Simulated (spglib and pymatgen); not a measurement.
```cif
data_O24Rb4Ti2W6
_chemical_formula_sum 'Rb4 Ti2 W6 O24'
_space_group_name_H-M_alt 'C2'
_space_group_IT_number 5
_space_group_name_Hall 'C 2y'
_cell_length_a 12.64310
_cell_length_b 7.38973
_cell_length_c 7.32355
_cell_angle_alpha 90.000
_cell_angle_beta 124.678
_cell_angle_gamma 90.000
loop_
_atom_site_label
_atom_site_type_symbol
_atom_site_symmetry_multiplicity
_atom_site_Wyckoff_symbol
_atom_site_fract_x
_atom_site_fract_y
_atom_site_fract_z
_atom_site_occupancy
Rb1 Rb 4 c 0.35790 0.46430 0.60950 1
Ti1 Ti 2 a 0.00000 0.49860 0.00000 1
W1 W 4 c 0.24980 0.24820 0.00010 1
W2 W 2 b 0.50000 0.99810 0.50000 1
O1 O 4 c 0.31270 0.49960 0.06090 1
O2 O 4 c 0.06100 0.50130 0.31440 1
O3 O 4 c 0.12730 0.31340 0.06220 1
O4 O 4 c 0.37420 0.18650 0.31290 1
O5 O 4 c 0.12680 0.68710 0.06070 1
O6 O 4 c 0.12650 0.31330 0.68700 1
```

Q: Decompose the zone-centre vibrations into irreducible representations and say which are IR or Raman active.

A: Point group 2, 18 atoms in the primitive cell, 54 modes. Γ = 26A + 28B. Acoustic: A + 2B. IR active: 25A + 26B. Raman active: 25A + 26B. Silent: none. (Labels as in phonopy's character tables, standard setting.)

Q: Which tensor components does the point group allow?

A: 
- Point group = 2
- Centre of inversion = no
- Chiral (Sohncke) group = yes
- Spontaneous polarisation = allowed, components y
- Dielectric tensor = 4 independent; non-zero ε11, ε22, ε33, ε13
- Piezoelectric tensor = 8 independent; non-zero d14, d16, d21, d22, d23, d25, d34, d36
- Elastic tensor = 13 independent; non-zero C11, C12, C13, C15, C22, C23, C25, C33, C35, C44, C46, C55, C66

(Cartesian frame: b along y, a along x; Voigt indices.)

Structure: Materials Project mp-1219784, relaxed with DFT. By spglib and pymatgen, symprec 0.01 Å.
